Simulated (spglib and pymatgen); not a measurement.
## Ce6Ni20As13: a form to analyse

A powder of Ce6Ni20As13 is hexagonal.

Simulated powder pattern, Fe Kα, λ = 1.93735 Å (kinematic, ideal powder, no thermal factors, no anomalous dispersion; the 18 strongest lines at most, above 1 %, up to 2θ = 90°):

```json
[
 {"2θ (°)": "38.82", "I/Imax (%)": "7.2"},
 {"2θ (°)": "39.60", "I/Imax (%)": "7.6"},
 {"2θ (°)": "41.37", "I/Imax (%)": "19"},
 {"2θ (°)": "43.32", "I/Imax (%)": "11"},
 {"2θ (°)": "44.98", "I/Imax (%)": "31"},
 {"2θ (°)": "45.67", "I/Imax (%)": "13"},
 {"2θ (°)": "46.13", "I/Imax (%)": "100"},
 {"2θ (°)": "49.46", "I/Imax (%)": "13"},
 {"2θ (°)": "52.63", "I/Imax (%)": "13"},
 {"2θ (°)": "53.24", "I/Imax (%)": "13"},
 {"2θ (°)": "56.26", "I/Imax (%)": "13"},
 {"2θ (°)": "58.81", "I/Imax (%)": "34"},
 {"2θ (°)": "61.45", "I/Imax (%)": "11"},
 {"2θ (°)": "63.85", "I/Imax (%)": "30"},
 {"2θ (°)": "64.22", "I/Imax (%)": "7.3"},
 {"2θ (°)": "71.33", "I/Imax (%)": "24"},
 {"2θ (°)": "83.32", "I/Imax (%)": "7.6"},
 {"2θ (°)": "85.79", "I/Imax (%)": "8.4"}
]
```

### Question
Index the lines and give the lattice centring and cell parameters.

### Answer
Centring P, a = b = 13.209 Å, c = 3.946 Å, α = β = 90.00°, γ = 120.00°. Lines: 38.82° (1 2 -3 1)+(2 1 -3 1), 39.60° (4 0 -4 0), 41.37° (3 0 -3 1), 43.32° (3 2 -5 0)+(2 3 -5 0), 44.98° (2 2 -4 1), 45.67° (1 4 -5 0)+(4 1 -5 0), 46.13° (3 1 -4 1)+(1 3 -4 1), 49.46° (4 0 -4 1), 52.63° (2 3 -5 1)+(3 2 -5 1), 53.24° (2 4 -6 0)+(4 2 -6 0), 56.26° (1 5 -6 0)+(5 1 -6 0), 58.81° (0002), 61.45° (2 4 -6 1)+(4 2 -6 1), 63.85° (2 5 -7 0)+(5 2 -7 0), 64.22° (5 1 -6 1)+(1 5 -6 1), 71.33° (5 2 -7 1)+(2 5 -7 1), 83.32° (2 4 -6 2)+(4 2 -6 2), 85.79° (1 5 -6 2)+(5 1 -6 2). The structure behind the pattern has space group P-6 (No. 174); the lines alone need not fix it.

Coordinates from mp-1214373 of the Materials Project (computed, not measured). Worked out with spglib and pymatgen to 0.01 Å.
